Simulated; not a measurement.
A run for the program: R-r2SCAN/def2-TZVPPD on CH3NO (SMILES NC=O) with ghost functions, monomers drawn apart or pushed together. Files ending in .json are basis or fitting sets from the Basis Set Exchange.

Input for the program:
```yaml
crystal:
  periodic: [false, false, false]
  atoms:
    - {symbol: N, position_ang: [-0.59803630, -0.71603847, 3.98215544]}
    - {symbol: C, position_ang: [0.36656209, 0.19869859, 4.22866541]}
    - {symbol: O, position_ang: [0.98743903, 0.80136512, 3.37847995]}
    - {symbol: H, position_ang: [-0.83953745, -0.93134127, 3.02522938]}
    - {symbol: H, position_ang: [-1.07655258, -1.18004992, 4.73344711]}
    - {symbol: H, position_ang: [0.54380481, 0.35211756, 5.30859714]}
basis:
  gaussian:
    orbitals: def2-TZVPPD.json
    ghost_atoms:
      - {symbol: As, position_ang: [-0.02392984, -0.11654926, 0.02465880]}
      - {symbol: H, position_ang: [-0.03194475, 1.40128088, 0.02419695]}
      - {symbol: H, position_ang: [-0.13699291, -0.20692804, -1.49649197]}
      - {symbol: H, position_ang: [1.49145075, -0.20073349, 0.00587807]}
hamiltonian:
  xc: {name: r2SCAN}
scf: {lower_state_search: off}
```

Output:

```
Functional definition: r2SCAN
[...]
these checks for a lower state are left out or cut short: stability, starts, cluster_reference, orbital_swaps, neighbouring_geometries, increment
integrals: 0.20 GiB planned
1269 factors; their error is unknown
mean field: 1.36 GiB planned
mean field evaluation 1: about -4615.3064 eV, gradient 6.4e1 eV
mean field evaluation 2: about -4597.4630 eV, gradient 1.1e2 eV
mean field evaluation 4: about -4622.5292 eV, gradient 9.3e0 eV
mean field evaluation 8: about -4622.6939 eV, gradient 2.2e-1 eV
mean field evaluation 16: about -4622.6821 eV, gradient 3.5e-5 eV
mean field -4622.68211897 eV, -169.8804345056 hartree, gradient 4.9e-6 eV, S^2 0.000000; 0 other end points of the search recorded, 0 dependent functions left out
reference -4622.68213431 eV, -169.8804350695 hartree; 12, 12 occupied and 258, 258 virtual orbitals, 1269 factors
Total energy: -4622.68213431 eV, -169.8804350695 hartree
Checks for a lower state left out: stability, starts, cluster_reference, orbital_swaps, neighbouring_geometries, increment
```

The calculation finished and met its thresholds.

Cost: roughly 7 core-seconds.
